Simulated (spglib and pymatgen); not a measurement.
Simulated powder pattern, Co Kα, λ = 1.79026 Å (kinematic, ideal powder, no thermal factors, no anomalous dispersion; the 14 strongest lines at most, above 1 %, up to 2θ = 90°):

```csv
2θ (°),I/Imax (%)
20.44,7.4
28.43,33
35.26,100
36.49,9.4
41.56,12
42.18,15
51.12,9.8
60.84,13
62.48,17
62.95,22
71.76,14
75.87,12
76.26,8.6
76.38,13
```

Question: Which structure gives this pattern?
(A) Nb2FeO6, Pbcn (No. 60), a = 14.2554 Å, b = 5.7641 Å, c = 5.0618 Å, α = β = γ = 90.00°
(B) FeBiO3, P4mm (No. 99), a = b = 3.7514 Å, c = 4.8798 Å, α = β = γ = 90.00°
(C) Li5NbO5, C2/m (No. 12), a = 9.8635 Å, b = 4.0652 Å, c = 5.8851 Å, α = γ = 90.00°, β = 108.89°
(D) NbFeO4, Pnc2 (No. 30), a = 5.0459 Å, b = 4.7326 Å, c = 5.7177 Å, α = β = γ = 90.00°

Answer: D, NbFeO4, Pnc2 (No. 30), a = 5.0459 Å, b = 4.7326 Å, c = 5.7177 Å, α = β = γ = 90.00°

Other candidates: Nb2FeO6, DFT-relaxed, Materials Project mp-22366; FeBiO3, DFT-relaxed, Materials Project mp-1069079; Li5NbO5, DFT-relaxed, Materials Project mp-770649.

Structure: Materials Project mp-1220416, relaxed with DFT. Worked out with spglib and pymatgen to 0.01 Å.
